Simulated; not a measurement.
Input (B3LYP-D3(BJ)/def2-TZVP):

Input for the program:
```yaml
crystal:
  periodic: [false, false, false]
  atoms:
    - {symbol: Al, position_ang: [-0.42146750, -0.35798656, -0.58668819]}
    - {symbol: F, position_ang: [0.42364930, 0.33757796, 0.59912451]}
basis:
  gaussian:
    orbitals: def2-TZVP
hamiltonian:
  xc: b3lyp
  dispersion: d3bj
total_charge: 1
magnetization: {spin_polarized: true, initial_magnetization: 1}
relax: {f_tol: 0.002, max_steps: 150}
```

Output:

```
Functional definition: B3LYP
integrals: 0.01 GiB planned
415 factors; their error is unknown
mean field: 0.17 GiB planned
mean field evaluation 1: about -9289.5799 eV, gradient 8.0e1 eV
mean field evaluation 2: about -9035.8885 eV, gradient 1.8e2 eV
mean field evaluation 4: about -9307.6999 eV, gradient 3.7e0 eV
mean field evaluation 8: about -9307.7440 eV, gradient 3.2e-2 eV
mean field evaluation 16: about -9307.7618 eV, gradient 4.8e-5 eV
mean field -9307.76182531 eV, -342.0539380525 hartree, gradient 4.8e-5 eV, S^2 0.750856; 0 other end points of the search recorded, 0 dependent functions left out
the calculation of the forces begins
reference -9307.76199270 eV, -342.0539442040 hartree; 11, 10 occupied and 57, 58 virtual orbitals, 415 factors
relax step   1: F+E_penalty+E_count = -9307.78760740 eV  Δ(F+E_penalty+E_count) = +0.000e0 eV  max|allowed force component| = 1.363e-1 eV/Å  Δτ_max = 0.0000 Å  (28 SCF iters, accepted)
these checks for a lower state are left out or cut short: starts, cluster_reference, orbital_swaps, neighbouring_geometries, increment
integrals: 0.01 GiB planned
415 factors; their error is unknown
mean field: 0.17 GiB planned
mean field -9307.76215659 eV, -342.0539502269 hartree, gradient 1.8e-5 eV, S^2 0.750848; 0 other end points of the search recorded, 0 dependent functions left out
the calculation of the forces begins
reference -9307.76232396 eV, -342.0539563777 hartree; 11, 10 occupied and 57, 58 virtual orbitals, 415 factors
relax step   2: F+E_penalty+E_count = -9307.78793945 eV  Δ(F+E_penalty+E_count) = -3.321e-4 eV  max|allowed force component| = 8.019e-2 eV/Å  Δτ_max = 0.0011 Å  (24 SCF iters, accepted)
these checks for a lower state are left out or cut short: starts, cluster_reference, orbital_swaps, neighbouring_geometries, increment
integrals: 0.01 GiB planned
415 factors; their error is unknown
mean field: 0.17 GiB planned
mean field -9307.76232879 eV, -342.0539565551 hartree, gradient 6.7e-6 eV, S^2 0.750837; 0 other end points of the search recorded, 0 dependent functions left out
the calculation of the forces begins
reference -9307.76249613 eV, -342.0539627048 hartree; 11, 10 occupied and 57, 58 virtual orbitals, 415 factors
relax step   3: F+E_penalty+E_count = -9307.78811273 eV  Δ(F+E_penalty+E_count) = -1.733e-4 eV  max|allowed force component| = 9.802e-4 eV/Å  Δτ_max = 0.0016 Å  (25 SCF iters, accepted)
integrals: 0.01 GiB planned
415 factors; their error is unknown
mean field: 0.17 GiB planned
mean field evaluation 32: about -9307.7623 eV, gradient 6.9e-6 eV
mean field -9307.76232879 eV, -342.0539565551 hartree, gradient 6.9e-6 eV, S^2 0.750837; 1 other end points of the search recorded, 0 dependent functions left out
the calculation of the forces begins
reference -9307.76249613 eV, -342.0539627048 hartree; 11, 10 occupied and 57, 58 virtual orbitals, 415 factors
Total energy: -9307.78828007 eV, -342.0549102472 hartree
Atom 0 at    -0.420039    -0.356811    -0.584684 Å, force    -0.000699    -0.000575    -0.000980 eV/Å
Atom 1 at     0.422221     0.336402     0.597120 Å, force     0.000699     0.000575     0.000980 eV/Å
Dipole moment:    -0.581703    -0.478764    -0.816207 e Å
```
